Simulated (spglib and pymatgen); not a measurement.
# HoIr₂: one structure

This cell was written in a non-standard basis with a shifted origin.

```yaml
crystal:
  lattice:
    - [3.76054, 0.00000, 3.76054]
    - [0.00000, 0.00000, -7.52109]
    - [7.52109, 7.52109, 7.52109]
  atoms:
    - { symbol: Ho, position: [0.39353, 0.40715, 0.36317] }
    - { symbol: Ho, position: [0.39353, 0.90715, 0.61317] }
    - { symbol: Ho, position: [0.39353, 0.40715, 0.11317] }
    - { symbol: Ho, position: [0.39353, 0.90715, 0.86317] }
    - { symbol: Ir, position: [0.89353, 0.65715, 0.48817] }
    - { symbol: Ir, position: [0.39353, 0.90715, 0.23817] }
    - { symbol: Ir, position: [0.39353, 0.65715, 0.98817] }
    - { symbol: Ir, position: [0.39353, 0.15715, 0.48817] }
    - { symbol: Ir, position: [0.89353, 0.40715, 0.73817] }
    - { symbol: Ir, position: [0.39353, 0.40715, 0.73817] }
    - { symbol: Ir, position: [0.89353, 0.90715, 0.23817] }
    - { symbol: Ir, position: [0.89353, 0.15715, 0.98817] }
```

Determine the space group and list the independent atoms.

Cubic, point group m-3m, Pearson symbol cF24, cubic Laves (MgCu2 type) structure; the primitive cell holds 6 atoms. Sites, in one of the equivalent choices of origin:

Space group Fd-3m, origin choice 1 (No. 227); a = b = c = 7.5211 Å, α = β = γ = 90.00°

```json
[
 {"atom": "Ho", "site": "8b", "symmetry": "-43m", "x": "0.5000", "y": "0.5000", "z": "0.5000"},
 {"atom": "Ir", "site": "16c", "symmetry": ".-3m", "x": "0.1250", "y": "0.1250", "z": "0.1250"}
]
```

Structure: Materials Project mp-928, relaxed with DFT. By spglib and pymatgen, symprec 0.01 Å.
